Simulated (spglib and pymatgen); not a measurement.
This cell was written in a non-standard basis with a shifted origin.

```cif
data_B6Ni21Ta2
_chemical_formula_sum 'B6 Ni21 Ta2'
_space_group_name_H-M_alt 'P 1'
_space_group_IT_number 1
_cell_length_a 7.37052
_cell_length_b 7.37052
_cell_length_c 18.05401
_cell_angle_alpha 144.736
_cell_angle_beta 35.264
_cell_angle_gamma 120.000
loop_
_space_group_symop_operation_xyz
  'x, y, z'
loop_
_atom_site_label
_atom_site_type_symbol
_atom_site_fract_x
_atom_site_fract_y
_atom_site_fract_z
_atom_site_occupancy
B1 B 0.31378 0.98124 0.10697 1
B2 B 0.77776 0.51726 0.64299 1
B3 B 0.84980 0.51726 0.10697 1
B4 B 0.84980 0.98124 0.10697 1
B5 B 0.31378 0.05328 0.64299 1
B6 B 0.77776 0.05328 0.64299 1
Ni1 Ni 0.97312 0.85792 0.71564 1
Ni2 Ni 0.31378 0.17660 0.37498 1
Ni3 Ni 0.65444 0.51726 0.37498 1
Ni4 Ni 0.85078 0.51726 0.99073 1
Ni5 Ni 0.65444 0.17660 0.03432 1
Ni6 Ni 0.97312 0.17660 0.37498 1
Ni7 Ni 0.99510 0.17660 0.03432 1
Ni8 Ni 0.31378 0.51726 0.99073 1
Ni9 Ni 0.65444 0.83594 0.03432 1
Ni10 Ni 0.31378 0.98026 0.99073 1
Ni11 Ni 0.97312 0.19858 0.71564 1
Ni12 Ni 0.63246 0.85792 0.71564 1
Ni13 Ni 0.31378 0.05426 0.75923 1
Ni14 Ni 0.65444 0.85792 0.37498 1
Ni15 Ni 0.85078 0.98026 0.22223 1
Ni16 Ni 0.31378 0.85792 0.37498 1
Ni17 Ni 0.97312 0.51726 0.37498 1
Ni18 Ni 0.31378 0.51726 0.75923 1
Ni19 Ni 0.31378 0.51726 0.37498 1
Ni20 Ni 0.77678 0.05426 0.52773 1
Ni21 Ni 0.77678 0.51726 0.75923 1
Ta1 Ta 0.31378 0.51726 0.62498 1
Ta2 Ta 0.31378 0.51726 0.12498 1
```

Determine the space group and list the independent atoms.

Cubic, point group m-3m, Pearson symbol cF116; the primitive cell holds 29 atoms. Sites, in one of the equivalent choices of origin:

Space group Fm-3m (No. 225); a = 10.423 Å, b = 10.423 Å, c = 10.423 Å, α = 90.00°, β = 90.00°, γ = 90.00°

```json
[
 {"atom": "Ta", "site": "8c", "symmetry": "-43m", "x": "0.2500", "y": "0.2500", "z": "0.2500"},
 {"atom": "Ni", "site": "4a", "symmetry": "m-3m", "x": "0.0000", "y": "0.0000", "z": "0.0000"},
 {"atom": "Ni", "site": "32f", "symmetry": ".3m", "x": "0.3842", "y": "0.3842", "z": "0.3842"},
 {"atom": "Ni", "site": "48h", "symmetry": "m.m2", "x": "0.0000", "y": "0.1703", "z": "0.1703"},
 {"atom": "B", "site": "24e", "symmetry": "4m.m", "x": "0.0000", "y": "0.0000", "z": "0.2680"}
]
```

Structure: Materials Project mp-1192512, relaxed with DFT. By spglib and pymatgen, symprec 0.01 Å.
